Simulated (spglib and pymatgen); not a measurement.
**Mn7CdO12: one structure**

A powder of Mn7CdO12 is trigonal.

Simulated powder pattern, Cu Kα1, λ = 1.54056 Å (kinematic, ideal powder, no thermal factors, no anomalous dispersion; the 18 strongest lines at most, above 1 %, up to 2θ = 90°):

```csv
2θ (°),I/Imax (%)
16.60,7.4
16.73,5.8
33.57,100
33.82,92
37.73,12
37.90,8.0
41.48,4.9
44.97,4.4
45.11,5.4
45.36,4.4
48.39,50
60.02,23
60.18,47
60.66,23
70.56,11
71.15,12
80.58,16
81.00,14
```

Question: Index the lines and give the lattice centring and cell parameters.

Answer: Centring R, a = b = 10.6695 Å, c = 6.4635 Å, α = β = 90.00°, γ = 120.00°. Lines: 16.60° (1 1 -2 0), 16.73° (1 0 -1 1), 33.57° (2 2 -4 0), 33.82° (2 0 -2 2), 37.73° (1 3 -4 1)+(4 -3 -1 1), 37.90° (3 -2 -1 2)+(1 2 -3 2), 41.48° (4 0 -4 1), 44.97° (3 2 -5 1)+(5 -2 -3 1), 45.11° (4 -1 -3 2)+(3 1 -4 2), 45.36° (2 -1 -1 3)+(1 1 -2 3), 48.39° (0 4 -4 2), 60.02° (6 0 -6 0), 60.18° (6 -2 -4 2)+(4 2 -6 2), 60.66° (0 2 -2 4), 70.56° (4 4 -8 0), 71.15° (4 0 -4 4), 80.58° (2 6 -8 2)+(8 -6 -2 2), 81.00° (2 4 -6 4)+(6 -4 -2 4). The structure behind the pattern has space group R-3, hexagonal axes (No. 148); the lines alone need not fix it.

Structure: Materials Project mp-1105404, relaxed with DFT. (spglib and pymatgen; tolerance 0.01 Å.)
